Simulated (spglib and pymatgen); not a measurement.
Total pair distribution g(r) of the ideal crystal, all pairs weighted alike, broadened by a Gaussian of σ = 0.08 Å:

(r (Å), g(r)): (2.9, 0.00); (3.0, 0.05); (3.1, 0.70); (3.2, 2.31); (3.3, 3.99); (3.4, 4.54); (3.5, 1.76); (3.6, 0.59); (3.7, 1.32); (3.8, 1.15); (3.9, 1.84); (4.0, 3.81); (4.1, 2.59); (4.2, 1.16); (4.3, 0.23); (4.4, 0.01); (4.5, 0.00); (4.6, 0.00); (4.7, 0.00); (4.8, 0.04); (4.9, 0.47); (5.0, 1.40); (5.1, 1.02); (5.2, 0.19); (5.3, 0.13); (5.4, 0.33); (5.5, 0.18); (5.6, 0.07); (5.7, 0.26); (5.8, 0.59); (5.9, 1.61); (6.0, 2.45)

Which structure gives this pair distribution?
A. Pr3Sn, Pm-3m (No. 221), a = b = c = 4.9829 Å, α = β = γ = 90.00°
B. Mg2Sn, Fm-3m (No. 225), a = b = c = 6.7603 Å, α = β = γ = 90.00°
C. Pr5Sn3, P6₃/mcm (No. 193), a = b = 9.3772 Å, c = 6.9384 Å, α = β = 90.00°, γ = 120.00°
D. SnTe, Fm-3m (No. 225), a = b = c = 6.3716 Å, α = β = γ = 90.00°

C, Pr5Sn3, P6₃/mcm (No. 193), a = b = 9.3772 Å, c = 6.9384 Å, α = β = 90.00°, γ = 120.00°

Other candidates: Mg2Sn, DFT-relaxed, Materials Project mp-2343; Pr3Sn, DFT-relaxed, Materials Project mp-571188; SnTe, DFT-relaxed, Materials Project mp-1883.

Structure: Materials Project mp-1189687, relaxed with DFT. By spglib and pymatgen, symprec 0.01 Å.
